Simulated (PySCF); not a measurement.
Gas-phase reaction: MoF6 + O ⇌ MoOF4 + 2 F

Computed with PySCF and rigid-rotor harmonic-oscillator thermochemistry at 1 bar. † marks an energy on the PBE0/def2-TZVP geometry and frequencies; other levels use their own. MP2 and CCSD(T) freeze the core. Open shells (unrestricted): O (multiplicity 3, electronic degeneracy 9), F (multiplicity 2, electronic degeneracy 6); the rest are closed-shell singlets. Spin-orbit splitting is ignored; it lowers the true energy and changes the entropy of O, F. B3LYP is the form with VWN-RPA correlation. Mo: scalar-relativistic def2 core potential, no spin-orbit coupling. MP2 isn't extrapolated to the basis-set limit; its ΔH°(298 K) is 116.5 kJ in def2-SVP and 131.9 kJ in def2-TZVPP. CCSD(T) isn't extrapolated to the basis-set limit. The harmonic model lacks anharmonicity and excited electronic states, which grow with temperature; levels with a mode under 35 cm⁻¹ are left out. Soft modes under 120 cm⁻¹ make the harmonic entropy rough for MoF6, MoOF4. Warning, large T1 diagnostic: MoF6, MoOF4 (CCSD(T)/def2-SVP†).

ΔH° and ΔS° at 298 K: B3LYP/def2-TZVP† 181 kJ, 145 J/K; CCSD(T)/def2-SVP† 138 kJ, 145 J/K; HF/def2-TZVP† 94 kJ, 145 J/K; MP2/def2-SVP† 117 kJ, 145 J/K; PBE/def2-SVP 244 kJ, 146 J/K.

Q: With the heat capacities included, give log10 K (1 bar) at 500, 600, 1200, 1400, 2000 K from B3LYP/def2-TZVP†, CCSD(T)/def2-SVP†, HF/def2-TZVP†, MP2/def2-SVP†, PBE/def2-SVP.

A: 
```
T (K)  B3LYP/def2-TZVP†  CCSD(T)/def2-SVP†  HF/def2-TZVP†  MP2/def2-SVP†  PBE/def2-SVP
-----  ----------------  -----------------  -------------  -------------  ------------
500               -11.4               -6.9           -2.3           -4.6         -17.9
600                -8.2               -4.5           -0.7           -2.6         -13.6
1200               -0.4                1.5            3.4            2.4          -3.1
1400                0.7                2.3            3.9            3.1          -1.6
2000                2.6                3.8            4.9            4.3           1.1
```
